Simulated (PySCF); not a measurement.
Gas-phase reaction: GaH3.NH3 + 6 F = GaF3 + 3 HF + NH3

Energies from PySCF (xtb for GFN2), thermal terms from the rigid-rotor harmonic-oscillator model, ideal gas at 1 bar. † marks an energy on the PBE0/def2-TZVP geometry and frequencies; other levels use their own. CCSD(T) freezes the core. 6-31G* has spherical d functions here. Open shells (unrestricted): F (multiplicity 2, electronic degeneracy 6); the rest are closed-shell singlets. GFN2 has no spin-polarisation term. Spin-orbit splitting is ignored; it lowers the true energy and changes the entropy of F. B3LYP is the form with VWN-RPA correlation. Ga: all electrons, no relativistic terms. Adducts (GaH3.NH3) have no counterpoise correction, and HF, PBE, BLYP, B3LYP and PBE0 lack dispersion. GaH3.NH3: computed as isolated molecules; such fragments, hydroxides, amides, oligomers or adducts are transient or little studied in the gas. CCSD(T) isn't extrapolated to the basis-set limit; its ΔH°(298 K) is -2013.0 kJ in def2-SVP and -2162.3 kJ in def2-TZVPP. The harmonic model lacks anharmonicity and excited electronic states, which grow with temperature; levels with a mode under 35 cm⁻¹ are left out. Soft modes under 120 cm⁻¹ make the harmonic entropy rough for GaH3.NH3.

```
level                ΔE electronic, kJ  ΔH°(298 K), kJ  ΔS°(298 K), J/K  ΔG°(1200 K), kJ
-------------------  -----------------  --------------  ---------------  ---------------
B3LYP/6-31G*                     -2041           -2019             -240            -1711
CCSD(T)/def2-TZVPP†              -2188           -2162             -241            -1854
GFN2-xTB                         -2003           -1979             -226            -1688
HF/6-31G*                        -1325           -1297             -245             -985
HF/def2-TZVP†                    -1455           -1430             -241            -1122
PBE/def2-TZVP†                   -2296           -2270             -241            -1962
PBE0/def2-SVP†                   -2095           -2069             -241            -1761
PBE0/def2-TZVP                   -2157           -2131             -241            -1823
r2SCAN/def2-TZVP†                -2189           -2164             -241            -1856
ωB97M-V/def2-TZVP†               -2193           -2167             -241            -1859
ωB97X-V/def2-TZVP†               -2184           -2158             -241            -1850
```
ΔH° is lowest at PBE/def2-TZVP† and highest at HF/6-31G*. No reference value is set beside these.
